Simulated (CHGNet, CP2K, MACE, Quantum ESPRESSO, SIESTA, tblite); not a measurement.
# Binding in graphene on Sb(0001) (36 atoms), from plane waves to learned potentials

How much energy holds the two parts of graphene on Sb(0001) (36 atoms) together at one geometry, and how far do cheaper bases, tight binding and learned potentials lie from plane waves?

The results are calculated values.

## Step 1: The cell

The cell holds 36 atoms (18 Sb and 18 C), with edges of 7.40, 7.40 and 27.45 Å. Recipe: 1 layer(s) of graphene at its own lattice constant on a slab of Sb(0001) strained in the plane by up to 2.4 % to a common cell of 47 Å^2; gaps of 3.25 Å as starting values, 15 Å of vacuum, lowest layers held; not relaxed, displaced by a Gaussian of 0.01 Å. Lattice constants are starting values near those of PBE. Regions: Sb(0001), 18 atoms; graphene, 18 atoms.

## Step 2: The reference input

Quantum ESPRESSO 7.5: Kohn-Sham DFT, PBE+D3(BJ), SSSP efficiency 1.3.0 pseudopotentials, plane waves. Its input, pw.in, for the unchanged cell:

```
&control
  calculation = 'scf'
  pseudo_dir = './pseudo'
  outdir = './tmp'
  disk_io = 'none'
  tprnfor = .true.
/
&system
  ibrav = 0
  nat = 36
  ntyp = 2
  ecutwfc = 45
  ecutrho = 360
  nosym = .true.
  occupations = 'smearing'
  smearing = 'fd'
  degauss = 0.003675
  vdw_corr = 'dft-d3'
  dftd3_version = 4
  dftd3_threebody = .false.
/
&electrons
  conv_thr = 1.8e-07
  electron_maxstep = 100
  mixing_beta = 0.2
  mixing_mode = 'local-TF'
  diagonalization = 'david'
/
ATOMIC_SPECIES
Sb 121.760 Sb.upf
C 12.011 C.upf
CELL_PARAMETERS angstrom
7.40100 0.00000 0.00000
3.70050 6.40945 0.00000
0.00000 0.00000 27.45383
ATOMIC_POSITIONS crystal
Sb 0.33601 0.66571 0.27299
Sb 0.33121 0.00135 0.32834
Sb 0.66962 0.66548 0.41293
Sb 0.33186 0.66895 0.46805
[... 30 atom lines left out ...]
C 0.00008 0.66759 0.72642
C 0.88854 0.89004 0.72647
K_POINTS gamma
```

```console
$ OMP_NUM_THREADS=1 mpirun -np 4 pw.x -in pw.in > output.txt
```

It took 8.3 min on 4 MPI ranks of Arm Neoverse N1, shared host; peak memory 2.5 GiB.

It converged with an r.m.s. force component of 0.33 eV/Å.

## Step 3: Programs and settings

Every level solves the same cells as single points, and levels with atom-centred bases add cells with ghost atoms. CPU time is summed over a level's finished runs, on a host shared with the other runs, so it is rough; the force column is the median over cells of the r.m.s. difference of force components from the reference.

```
                        level                       basis or training data  k-points  runs finished  CPU time  peak memory (GiB)  force difference (meV/Å)
               QE, PBE+D3(BJ)      plane waves, SSSP efficiency, 45/360 Ry         Γ         7 of 7       3 h                2.6                 reference
 CP2K double zeta, PBE+D3(BJ)   DZVP-MOLOPT-SR, GTH-PBE potentials, 450 Ry         Γ         9 of 9         -                  -                        33
 CP2K triple zeta, PBE+D3(BJ)         TZVP-UZH, GTH-PBE potentials, 450 Ry         Γ         9 of 9         -                  -                        40
CP2K double zeta, BLYP+D3(BJ)  DZVP-MOLOPT-SR, GTH-BLYP potentials, 450 Ry         Γ         9 of 9         -                  -                        49
CP2K double zeta, RPBE+D3(BJ)   DZVP-MOLOPT-SR, GTH-PBE potentials, 450 Ry         Γ         9 of 9         -                  -                       216
  CP2K double zeta, r2SCAN+D4        DZVP-UZH, GTH-SCAN potentials, 600 Ry         Γ         9 of 9         -                  -                       172
                      QE, PBE      plane waves, SSSP efficiency, 45/360 Ry         Γ         7 of 7     3.1 h                2.5                        31
              tblite GFN1-xTB   tight binding with its own dispersion term         Γ         7 of 7         -                  -                       321
                CHGNet r2SCAN            trained on r2SCAN plane-wave data         -         7 of 7         -                  -                       405
            MACE MPA-0 medium           trained on PBE(+U) plane-wave data         -         7 of 7         -                  -                       440
```

The reference's own r.m.s. force component runs from 158 to 609 meV/Å over these cells.

## Step 4: Interaction energy

Whole cell less its two parts, each frozen at its place in the whole and solved in the same cell at the same level, so that each level's energy zero cancels. The face is 47.44 Å²; the nearest atoms of the two parts stand 3.25 Å apart. Counterpoise: each part solved again with the other's basis functions left in place, without its atoms.

| level | interaction (eV) | per area (meV/Å²) | with counterpoise (meV/Å²) | pairwise dispersion term (meV/Å²) | the rest (meV/Å²) | net force on the upper part, outwards (eV/Å) |
| --- | --- | --- | --- | --- | --- | --- |
| QE, PBE+D3(BJ) | -0.847 | -17.9 | - | -22.5 | 4.6 | 0.07 |
| CP2K double zeta, PBE+D3(BJ) | -0.982 | -20.7 | -17.8 | -22.4 | 1.7 | 0.04 |
| CP2K triple zeta, PBE+D3(BJ) | -0.828 | -17.5 | -16.7 | -22.4 | 5.0 | 0.16 |
| CP2K double zeta, BLYP+D3(BJ) | -1.410 | -29.7 | -27.4 | -43.4 | 13.6 | -0.42 |
| CP2K double zeta, RPBE+D3(BJ) | -1.281 | -27.0 | -24.0 | -37.1 | 10.1 | -0.95 |
| CP2K double zeta, r2SCAN+D4 | -0.689 | -14.5 | -13.3 | -11.5 | -3.0 | 0.19 |
| QE, PBE | 0.219 | 4.6 | - | - | - | 0.67 |
| tblite GFN1-xTB | -2.531 | -53.4 | - | - | - | -1.40 |
| CHGNet r2SCAN | 0.328 | 6.9 | - | - | - | 0.88 |
| MACE MPA-0 medium | 1.704 | 35.9 | - | - | - | 4.66 |

The rest is the uncorrected interaction less the dispersion term. Worked for the reference: -49812.4444 eV for the whole, less -45298.0276 and -4513.5695 eV for the parts, leaves -0.8473 eV; over 47.44 Å² that is -17.9 meV/Å², or -0.29 J/m².

## Step 5: Moving the upper part

The upper part is moved rigidly along the normal; energies are in meV/Å², less that of the unmoved cell at the same level, with no counterpoise.

| level | -0.3 Å | +0.4 Å | +1.2 Å | +3 Å |
| --- | --- | --- | --- | --- |
| QE, PBE+D3(BJ) | 3.09 | 1.26 | 7.27 | 14.46 |
| CP2K double zeta, PBE+D3(BJ) | 3.08 | 2.03 | 9.79 | 17.53 |
| CP2K triple zeta, PBE+D3(BJ) | 3.71 | 0.82 | 6.84 | 14.27 |
| CP2K double zeta, BLYP+D3(BJ) | 3.67 | 3.84 | 15.49 | 25.95 |
| CP2K double zeta, RPBE+D3(BJ) | -3.43 | 7.23 | 16.51 | 23.76 |
| CP2K double zeta, r2SCAN+D4 | 4.02 | -0.22 | 5.02 | 12.32 |
| QE, PBE | 6.52 | -3.74 | -5.38 | -4.90 |
| tblite GFN1-xTB | -8.81 | 10.91 | 26.48 | 39.70 |
| CHGNet r2SCAN | 7.64 | -4.99 | -7.59 | -6.92 |
| MACE MPA-0 medium | 39.79 | -22.94 | -42.65 | -35.93 |

## Step 6: What came out

With plane waves (PBE+D3(BJ)) the parts bind by 17.9 meV/Å² at this geometry: the dispersion term gives -22.5 and the rest 4.6 meV/Å². CP2K double zeta, PBE+D3(BJ) gives -20.7 meV/Å²; counterpoise takes 2.9 off the binding and leaves -17.8, closer to the reference, which lies between the two. CP2K triple zeta, PBE+D3(BJ) gives -17.5 meV/Å²; counterpoise takes 0.8 off the binding and leaves -16.7, farther from the reference.

CP2K double zeta, PBE+D3(BJ) and CP2K triple zeta, PBE+D3(BJ) share the reference's dispersion term within 1 meV/Å², so agreement with it tests only the rest. QE, PBE gives 4.6 meV/Å², which is the reference less its dispersion term, as it must be. Other functionals: CP2K double zeta, BLYP+D3(BJ) -29.7 (-27.4 with counterpoise), CP2K double zeta, RPBE+D3(BJ) -27.0 (-24.0 with counterpoise) and CP2K double zeta, r2SCAN+D4 -14.5 (-13.3 with counterpoise) meV/Å². The learned potentials give 6.9 (CHGNet r2SCAN) and 35.9 (MACE MPA-0 medium) meV/Å². They carry no dispersion term, so the fair yardstick is the reference without it, 4.6 meV/Å² (a potential trained on r2SCAN data answers to another functional). MACE MPA-0 medium lies over 10 meV/Å² from it. tblite GFN1-xTB gives -53.4 meV/Å², 3.0 times the reference. Among the positions run, the reference is lowest at the unmoved cell; CP2K double zeta, RPBE+D3(BJ) at -0.3 Å, CP2K double zeta, r2SCAN+D4 at +0.4 Å, QE, PBE at +1.2 Å, tblite GFN1-xTB at -0.3 Å, CHGNet r2SCAN at +1.2 Å and MACE MPA-0 medium at +1.2 Å.

**Limits.** The parts are frozen, so their deformation isn't counted. Without counterpoise, atom-centred bases tend to overbind, since each part borrows the other's functions; counterpoise can overcorrect a small basis. The parts also feel their periodic images across the vacuum, and no dipole correction is made. No level relaxed the geometry, so these aren't equilibrium binding energies. The reference samples only Γ, in a cell whose shortest periodic width is 6 Å. Spin–orbit coupling is left out, which matters for the levels of the heavy elements. The reference isn't exact: its cutoffs and mesh weren't converged further here. The learned potentials mimic data converged in k, so the sampling error of the reference's coarse mesh counts against them here, while programs on the same mesh share it. Where levels are smeared, the DFT runs use Fermi–Dirac occupations at 580 K (0.05 eV), and energies are free energies.

[Logs are printed without paths, hosts, clocks, repeated set-up lines and the standing remarks that a program may print on its own settings, such as how far it seeks lower states.]

[Hosts, paths, dates, database ids (printed as entryN), source tags and the programs' standing remarks are cut or masked in the printed files.]
